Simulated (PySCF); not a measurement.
Gas-phase reaction: 2 InCl₃.NH₃ + 2 Cl ⇌ 2 InCl + 6 HCl + N₂

Energies from PySCF, thermal terms from the rigid-rotor harmonic-oscillator model, ideal gas at 1 bar. † marks an energy on the PBE0/def2-TZVP geometry and frequencies; other levels use their own. CCSD(T) freezes the core. Open shells (unrestricted): Cl (multiplicity 2); the rest are closed-shell singlets. Spin-orbit splitting is ignored; it lowers the true energy and changes the entropy of Cl. In: scalar-relativistic def2 core potential, no spin-orbit coupling. Adducts (InCl₃.NH₃) have no counterpoise correction, and HF, PBE, BLYP, B3LYP and PBE0 lack dispersion. InCl₃.NH₃: computed as isolated molecules; such fragments, hydroxides, amides, oligomers or adducts are transient or little studied in the gas. CCSD(T) isn't extrapolated to the basis-set limit.

r2SCAN/def2-TZVP† gives ΔH°(298 K) = 170 kJ.

Question: What do PBE0/def2-SVP†, PBE/def2-SVP, CCSD(T)/def2-SVP† give?

Answer: PBE0/def2-SVP†: 191 kJ; PBE/def2-SVP: 123 kJ; CCSD(T)/def2-SVP†: 169 kJ. For scale, ΔH°(298 K) is 170 kJ at this level, 150 kJ at ωB97M-V/def2-TZVP†, and runs from -31 to 233 kJ over the 16 levels computed.
